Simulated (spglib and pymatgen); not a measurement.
BaGe2: one structure

Space group I4₁/amd, origin choice 1 (No. 141); a = b = 4.807 Å, c = 14.753 Å, α = β = γ = 90.00°

| atom | site | symmetry | x | y | z |
|---|---|---|---|---|---|
| Ba | 4a | -4m2 | 0.0000 | 0.0000 | 0.0000 |
| Ge | 8e | 2mm. | 0.0000 | 0.0000 | 0.4171 |

Problem. Compute the powder pattern for Cu Kα radiation (λ = 1.54184 Å).

Solution. Simulated powder pattern, Cu Kα, λ = 1.54184 Å (kinematic, ideal powder, no thermal factors, no anomalous dispersion; the 30 strongest lines at most, above 1 %, up to 2θ = 90°):

```csv
2θ (°),d (Å),I/Imax (%),hkl
24.13,3.688,3.0,(004)
25.92,3.438,26,(103)
28.92,3.087,100,(112)
35.70,2.515,45,(105)
37.42,2.403,46,(200)
45.02,2.014,2.3,(204)
46.08,1.970,11,(213)
47.08,1.930,21,(107)
52.68,1.738,29,(215)
53.95,1.700,16,(220)
59.59,1.552,2.7,(109)
60.80,1.523,2.3,(303)
61.63,1.505,18,(217)
62.37,1.489,22,(312)
66.39,1.408,7.2,(305)
69.45,1.353,7.6,(1 1 10)
72.52,1.304,3.0,(219)
73.61,1.287,2.7,(323)
74.37,1.276,5.3,(307)
77.67,1.229,2.7,(0 0 12)
78.77,1.215,8.8,(325)
79.81,1.202,5.0,(400)
84.57,1.146,1.0,(309)
85.62,1.134,1.9,(413)
86.35,1.127,7.3,(327)
87.01,1.120,4.5,(332)
89.55,1.095,7.7,(2 0 12)
```

The structure is the DFT-relaxed one (GGA, GGA+U or r2SCAN) of Materials Project entry mp-2611. Analysis: spglib and pymatgen, 0.01 Å.
